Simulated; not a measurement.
SiGe has the cubic space group Fm-3m (No. 225), the rock salt structure, Pearson symbol cF8. Cell: a = b = c = 5.1752 Å, α = β = γ = 90.00°. Si on 4a has 6 Ge at 2.588 Å (octahedral). Ge on 4b sees 6 Si at 2.588 Å (octahedral). (Neighbours: up to the widest gap in distance over summed covalent radii, below 1.35, at either atom.)

**Question.** Which lines does a powder of this crystal give with neutron radiation (λ = 1.5401 Å)?

**Answer.** Simulated powder pattern, neutron, λ = 1.5401 Å (kinematic, ideal powder, no thermal factors, coherent scattering alone; the 30 strongest lines at most, above 1 %, up to 2θ = 90°):

| 2θ (°) | d (Å) | I/Imax (%) | hkl |
|---|---|---|---|
| 29.87 | 2.988 | 18 | (111) |
| 34.63 | 2.588 | 95 | (200) |
| 49.78 | 1.830 | 100 | (220) |
| 59.14 | 1.560 | 16 | (311) |
| 62.05 | 1.494 | 47 | (222) |
| 73.05 | 1.294 | 28 | (400) |
| 80.87 | 1.187 | 11 | (331) |
| 83.43 | 1.157 | 97 | (420) |

Cell and atoms are relaxed ones (PBEsol, not spin-polarised, no dispersion term). This is a model phase: the elements were set into a structure type, and it need not exist. (spglib and pymatgen; tolerance 0.01 Å.)
